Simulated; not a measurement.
Rows from a G0W0 calculation on AsP (honeycomb bilayer) (G0W0 on PBE, plane waves, PAW; PAW set soft_1; 6×6×1 mesh, 210 empty bands, screening to 41 eV, PAW set soft_1 files), in eV. Spin-orbit coupling is left out.

```csv
row,Σx,Σc,Vxc,Z
A,-7.30,-3.11,-10.85,0.76
B,-16.07,2.36,-13.51,0.69
C,-9.10,-3.47,-13.29,0.75
D,-7.59,-3.49,-11.63,0.74
E,-8.94,-3.56,-13.22,0.74
F,-14.95,1.40,-13.39,0.74
```

Question: Which rows are filled states and which are empty ones, and how can one tell?

Filled: B and F. Empty: A, C, D and E. The sign of Σc tells: for a filled state bare exchange, which holds its interaction with itself, lies below Vxc (Σx − Vxc is -1.6 eV or lower here) and screening gives part back as a positive Σc. For an empty state Σx lies above Vxc (+3.6 eV or more) and the Coulomb hole leaves Σc negative.

Cost of the run (G0W0, PBE, AsP, 4 atoms, k-mesh 6×6×1, cutoff 420 eV, 210 empty bands, screening cutoff 41 eV, contour deformation): 70 s of wall time on 4 threads of Arm Neoverse V1, shared host.

[Paths, hosts, dates, memory and timing lines, banners, echoed tables and standing remarks are left out of the program output.]

[Logs are printed without paths, hosts, clocks, repeated set-up lines and the standing remarks that a program may print on its own settings, such as how far it seeks lower states.]

[Runs of the session that timed out or met a known fault of the program may be left out.]

[Cells called generated may have been cut or substituted from an entry of the Crystallography Open Database or the Materials Project.]

[Hosts, paths, dates, database ids (printed as entryN), source tags and the programs' standing remarks are cut or masked in the printed files.]
